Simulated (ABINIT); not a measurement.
**Worked example: self-consistent single point of SrAl2 (P1, 6 atoms in the cell) in ABINIT**

Method: LDA (PW92), PAW (JTH v2.0 LDA PAW) (plane waves; ABINIT).

Input as run:

```
# SrAl2, JTH v2.0 LDA PAW
pp_dirpath "./"
pseudos "Sr.LDA_PW-JTH.xml, Al.LDA_PW-JTH.xml"
acell 5.8389271746 5.8389271746 5.8389271746 Angstrom
rprim
         0.0000000000    0.7071067812    0.7071067812
         0.7071067812    0.0000000000    0.7071067812
         0.7071067812    0.7071067812    0.0000000000
natom 6
ntypat 2
znucl 38 13
typat 1 1 2 2 2 2
xcart
         4.1572746280    8.2309669421    4.1609822410
         2.0380434931    2.0292575238    2.0912093425
         5.1299243751    5.1661458549    5.1953608546
         5.1721820801    3.1148656053    3.0308580308
         3.1322145918    3.1413060883    5.1813024778
         3.0784542032    5.1542963568    3.0483845533
      Angstrom
ecut 571 eV
pawecutdg 1143 eV
occopt 3
tsmear 0.00183747
nband 22
kptopt 1
ngkpt 4 4 4
nshiftk 1
shiftk 0 0 0
nstep 50
tolvrs 1.0e-12
prtwf 0
prtden 0
prtvol 1
```

The program printed (abridged):

```
 Symmetries : space group P1 (#  1); Bravais aP (primitive triclinic)

 -outvars: echo values of preprocessed input variables --------
            acell      1.1033973270E+01  1.1033973270E+01  1.1033973270E+01 Bohr
             ecut      2.09838648E+01 Hartree
              ixc       -1012
         kptrlatt        4    0    0      0    4    0      0    0    4
          kptrlen      4.41358931E+01
            natom           6
            nband          22
            ngfft          48      48      48
          ngfftdg          72      72      72
             nkpt          36
            nstep          50
             nsym           1
           ntypat           2
           occopt           3
        pawecutdg      4.20044789E+01 Hartree
            rprim      0.0000000000E+00  7.0710678120E-01  7.0710678120E-01
                       7.0710678120E-01  0.0000000000E+00  7.0710678120E-01
                       7.0710678120E-01  7.0710678120E-01  0.0000000000E+00
          spgroup           1
           tolvrs      1.00000000E-12
           tsmear      1.83747000E-03 Hartree
            typat      1  1  2  2  2  2
           useylm           1
             xred      9.9723699997E-01  1.0571000013E-02  9.9633899998E-01
                       2.5218600000E-01  2.5431399999E-01  2.3930899999E-01
                       6.3355599998E-01  6.2478300000E-01  6.1770699998E-01
                       1.1789799999E-01  6.1618899998E-01  6.3653599998E-01
                       6.2856799998E-01  6.2636599998E-01  1.3227000000E-01
                       6.2055499998E-01  1.1777699999E-01  6.2783800000E-01
            znucl       38.00000   13.00000

== DATASET  1 ==================================================================

 Real(R)+Recip(G) space primitive vectors, cartesian coordinates (Bohr,Bohr^-1):
 R(1)=  0.0000000  7.8021973  7.8021973  G(1)= -0.0640845  0.0640845  0.0640845
 R(2)=  7.8021973  0.0000000  7.8021973  G(2)=  0.0640845 -0.0640845  0.0640845
 R(3)=  7.8021973  7.8021973  0.0000000  G(3)=  0.0640845  0.0640845 -0.0640845
 Unit cell volume ucvol=  9.4990634E+02 bohr^3
 Angles (23,13,12)=  6.00000000E+01  6.00000000E+01  6.00000000E+01 degrees

 Coarse grid specifications (used for wave-functions):

 getcut: wavevector=  0.0000  0.0000  0.0000  ngfft=  48  48  48
         ecut(hartree)=     20.984   => boxcut(ratio)=   2.10961

 Fine grid specifications (used for densities):

 getcut: wavevector=  0.0000  0.0000  0.0000  ngfft=  72  72  72
         ecut(hartree)=     42.004   => boxcut(ratio)=   2.23660

   9.14323841E+02                                ecore*ucvol(ha*bohr**3)

_setup2: Arith. and geom. avg. npw (full set) are    4368.516    4368.489

--- !BeginCycle
solver: {iscf: 17, nstep: 50, nline: 4, wfoptalg: 10, }
tolerances: {tolvrs: 1.00E-12, }
...

     iter   Etot(hartree)      deltaE(h)  residm     nres2
 ETOT  1  -70.869991345720    -7.087E+01 4.532E-02 3.983E+00
 ETOT  2  -70.925753054051    -5.576E-02 9.477E-03 8.974E-01
 ETOT  3  -70.923648219418     2.105E-03 8.382E-04 1.919E-01
 ETOT  4  -70.923184012996     4.642E-04 1.339E-03 1.916E-03
 ETOT  5  -70.923182906064     1.107E-06 4.718E-04 8.133E-05
 ETOT  6  -70.923182785614     1.204E-07 2.161E-03 6.881E-06
   [... 4 lines left out ...]
 ETOT 11  -70.923182785895    -7.105E-14 3.564E-05 7.047E-11
 ETOT 12  -70.923182785896    -6.821E-13 4.113E-05 2.594E-11
 ETOT 13  -70.923182785896    -2.416E-13 3.180E-05 3.538E-12
 ETOT 14  -70.923182785897    -1.137E-12 3.728E-05 2.138E-12
 ETOT 15  -70.923182785896     1.094E-12 2.712E-05 1.804E-13

 At SCF step   15       nres2   =  1.80E-13 < tolvrs=  1.00E-12 =>converged.

 Cartesian components of stress tensor (hartree/bohr^3)
  sigma(1 1)=  9.42510704E-05  sigma(3 2)=  2.35835133E-06
  sigma(2 2)=  9.30687608E-05  sigma(3 1)= -5.18518230E-07
  sigma(3 3)=  9.39184097E-05  sigma(2 1)= -1.62955410E-06

 ----iterations are completed or convergence reached----

 reduced coordinates (array xred) for    6 atoms
       0.997236999974      0.010571000013      0.996338999976
       0.252186000002      0.254313999987      0.239308999993
       0.633555999981      0.624783000002      0.617706999983
       0.117897999995      0.616188999985      0.636535999981
       0.628567999983      0.626365999981      0.132269999997
       0.620554999980      0.117776999994      0.627837999996
 cartesian forces (eV/Angstrom) at end:
    1     -0.14221110036701     0.10491357215997    -0.15551174779774
    2      0.12981756930155     0.16687421381258    -0.09177223856041
    3      0.04609775231742    -0.09753179548339    -0.06034512931336
    4     -0.06768096613578    -0.05749411244660     0.21056199681007
    5     -0.04662656550437    -0.08182258134824    -0.04875019663237
    6      0.08060331038819    -0.03493929669432     0.14581731549380
 frms,max,avg= 1.0961144E-01 2.1056200E-01  -6.028E-05  2.627E-05 -1.473E-05 e/A
 length scales= 11.033973269858 11.033973269858 11.033973269858 bohr
              =  5.838927174600  5.838927174600  5.838927174600 angstroms
 Fermi (or HOMO) energy (hartree) =   0.22958   Average Vxc (hartree)=  -0.34987
 Eigenvalues (hartree) for nkpt=  36  k points:
 kpt#   1, nband= 22, wtk=  0.01563, kpt=  0.0000  0.0000  0.0000 (reduced coord)
  -1.05156   -1.04802   -0.39983   -0.39870   -0.39779   -0.38880   -0.38829   -0.38773
  -0.06531    0.12197    0.14467    0.14576    0.14601    0.17547    0.17578    0.17655
   0.19211    0.19226    0.28208    0.35863    0.35870    0.35915
      occupation numbers for kpt#   1
   2.00000    2.00000    2.00000    2.00000    2.00000    2.00000    2.00000    2.00000
   2.00000    2.00000    2.00000    2.00000    2.00000    2.00000    2.00000    2.00000
   2.00000    2.00000    0.00000    0.00000    0.00000    0.00000
 prteigrs : prtvol=0 or 1, do not print more k-points.

--- !EnergyTerms
comment             : Components of total free energy in Hartree
kinetic             :  2.17938621677270E+01
hartree             :  1.36248790765807E+01
xc                  : -1.78218732556325E+01
Ewald energy        : -5.46328682832176E+01
psp_core            :  9.62541047810013E-01
local_psp           : -4.48403694886870E+01
spherical_terms     :  9.99189237316758E+00
internal            : -7.09219363622518E+01
'-kT*entropy'       : -1.24632154739947E-03
total_energy        : -7.09231826837992E+01
total_energy_eV     : -1.92991794858177E+03
...

-Cartesian components of stress tensor (GPa)         [Pressure= -2.7581E+00 GPa]
- sigma(1 1)=  2.77296176E+00  sigma(3 2)=  6.93850798E-02
- sigma(2 2)=  2.73817702E+00  sigma(3 1)= -1.52553304E-02
- sigma(3 3)=  2.76317455E+00  sigma(2 1)= -4.79431287E-02

 Calculation completed.
```

The run converged in 15 iterations.

The starting cell comes from a database of computed structures (which also holds hypothetical and non-ambient phases and stackings), without a prior relaxation at this level. Its atoms were displaced at random from the sites of space group no. 227.

These are the values that this program gave, and no reference: the one-centre exchange-correlation terms come from a truncated expansion.

Cost on one core of a shared machine: roughly 2 min.
